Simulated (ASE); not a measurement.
GaN (zinc blende; a metastable form), cell Ga32N32, started from the crystal [in the run: it stayed crystalline; mean temperature 1033 K (target 1000 K); density 5.80 g/cm³, volume +4 % from the start crystal's]. 

Question: Sketch as numbers the mass-weighted velocity spectrum (vibrational or phonon density of states, unit area over THz) that the machine-learned potential CHGNet 0.3.0 run with ASE gives.

Answer: 
```tsv
f (THz)	total	Ga	N
0.5	0.000	0.000	0.000
1.8	0.000	0.000	0.000
3.1	0.11	0.095	0.011
4.3	0.096	0.090	0.005
5.6	0.064	0.059	0.005
6.9	0.070	0.068	0.002
8.2	0.030	0.028	0.002
9.5	0.006	0.002	0.004
10.8	0.010	0.001	0.008
12.1	0.031	0.003	0.028
13.4	0.11	0.010	0.10
14.7	0.077	0.004	0.073
16.0	0.069	0.003	0.066
17.2	0.074	0.005	0.069
18.5	0.011	0.001	0.011
19.8	0.006	0.001	0.005
21.1	0.004	0.000	0.004
22.4	0.002	0.000	0.002
23.7	0.001	0.000	0.001
25.0	0.001	0.000	0.001
26.3	0.002	0.000	0.001
27.6	0.002	0.000	0.002
28.8	0.001	0.000	0.001
30.1	0.001	0.000	0.001
31.4	0.001	0.000	0.001
```
Each row is the mean over a bin 1.3 THz wide; the run resolves 0.9 THz. So small a cell holds few wavevectors, so the spectrum is spikier than the bulk's.
